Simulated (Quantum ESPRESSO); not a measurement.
```
HgRbF3
1.0
    4.59471     0.00000     0.00000
    0.00000     4.59471     0.00000
    0.00000     0.00000     4.45824
Rb Hg F
1 1 3
Direct
  0.00000   0.00000   0.00000
  0.50000   0.50000   0.50000
  0.50000   0.00000   0.50000
  0.00000   0.50000   0.50000
  0.50000   0.50000   0.00000
```
The cell was made here from a computed Materials Project entry: strained by -2 % along the cube axis and by +1 % across it, atoms relaxed (PBE without dispersion, pw.x of a modified build of Quantum ESPRESSO, symmetry kept). The parent is RbHgF3 in Pm-3m; whether this form has been observed was not checked. Stability against distortions was not tested.

A lattice sum over point charges, one formal value an element (Rb +1, Hg +2, F -1), with no Sternheimer factor, costs far less than a self-consistent run. Taken along the main axis of each site's self-consistent tensor, it gives:

```
site             V along that axis, point charges (a.u.)
---------------  ---------------------------------------
Rb (atom 1)                                        0.000
Hg (atom 2)                                       -0.005
F1 (atoms 3, 4)                                    0.064
F2 (atom 5)                                        0.075
```

### Question
How do the values of PBE PAW (JTH datasets; density from pw.x of Quantum ESPRESSO, gradients reconstructed from it by a script) compare?

### Answer
```json
[
 {"site": "Rb", "Vzz, PAW (a.u.)": "-0.021", "PAW over point charges": "–"},
 {"site": "Hg", "Vzz, PAW (a.u.)": "-0.574", "PAW over point charges": "120"},
 {"site": "F1", "Vzz, PAW (a.u.)": "1.242", "PAW over point charges": "19"},
 {"site": "F2", "Vzz, PAW (a.u.)": "1.410", "PAW over point charges": "19"}
]
```
  Cores are frozen. Against all-electron runs on small test molecules, this scheme's |Vzz| missed by −6 to +4 % (−29 % in KF) on F. Rb, Hg had no test against all-electron runs. Spin–orbit coupling is left out, a limit on Hg.
